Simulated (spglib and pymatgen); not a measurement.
# La₄Ni₃O₁₀ structure problem

This cell was written in a non-standard basis with a shifted origin.

```yaml
crystal:
  lattice:
    - [-1.93650, -1.93650, -14.00294]
    - [1.93650, -1.93650, 14.00294]
    - [0.00000, -3.87300, 28.00588]
  atoms:
    - { symbol: La, position: [0.28023, 0.94733, 0.77676] }
    - { symbol: La, position: [0.54603, 0.21313, 0.51096] }
    - { symbol: La, position: [0.14883, 0.81593, 0.90816] }
    - { symbol: La, position: [0.41463, 0.08173, 0.64236] }
    - { symbol: Ni, position: [0.98773, 0.65483, 0.06926] }
    - { symbol: Ni, position: [0.70713, 0.37423, 0.34986] }
    - { symbol: Ni, position: [0.84743, 0.51453, 0.20956] }
    - { symbol: O, position: [0.34743, 0.01453, 0.20956] }
    - { symbol: O, position: [0.06453, 0.73163, 0.99246] }
    - { symbol: O, position: [0.98723, 0.65433, 0.56976] }
    - { symbol: O, position: [0.48723, 0.15433, 0.06976] }
    - { symbol: O, position: [0.63033, 0.29743, 0.42666] }
    - { symbol: O, position: [0.20763, 0.87473, 0.34936] }
    - { symbol: O, position: [0.70763, 0.37473, 0.84936] }
    - { symbol: O, position: [0.77883, 0.44593, 0.27816] }
    - { symbol: O, position: [0.91603, 0.58313, 0.14096] }
    - { symbol: O, position: [0.84743, 0.51453, 0.70956] }
```

**Question.** Find the space group, the conventional cell and the occupied Wyckoff positions.

**Answer.** Tetragonal, point group 4/mmm, Pearson symbol tI34; the primitive cell holds 17 atoms. Sites, in one of the equivalent choices of origin:

Space group I4/mmm (No. 139); a = b = 3.873 Å, c = 28.006 Å, α = β = γ = 90.00°

```json
[
 {"atom": "La", "site": "4e", "symmetry": "4mm", "x": "0.0000", "y": "0.0000", "z": "0.3014"},
 {"atom": "La", "site": "4e", "symmetry": "4mm", "x": "0.0000", "y": "0.0000", "z": "0.4328"},
 {"atom": "Ni", "site": "4e", "symmetry": "4mm", "x": "0.0000", "y": "0.0000", "z": "0.1403"},
 {"atom": "Ni", "site": "2a", "symmetry": "4/mmm", "x": "0.0000", "y": "0.0000", "z": "0.0000"},
 {"atom": "O", "site": "4e", "symmetry": "4mm", "x": "0.0000", "y": "0.0000", "z": "0.2171"},
 {"atom": "O", "site": "8g", "symmetry": "2mm.", "x": "0.0000", "y": "0.5000", "z": "0.1398"},
 {"atom": "O", "site": "4e", "symmetry": "4mm", "x": "0.0000", "y": "0.0000", "z": "0.0686"},
 {"atom": "O", "site": "4c", "symmetry": "mmm.", "x": "0.0000", "y": "0.5000", "z": "0.0000"}
]
```

Structure: Materials Project mp-19298, relaxed with DFT. Analysis: spglib and pymatgen, 0.01 Å.
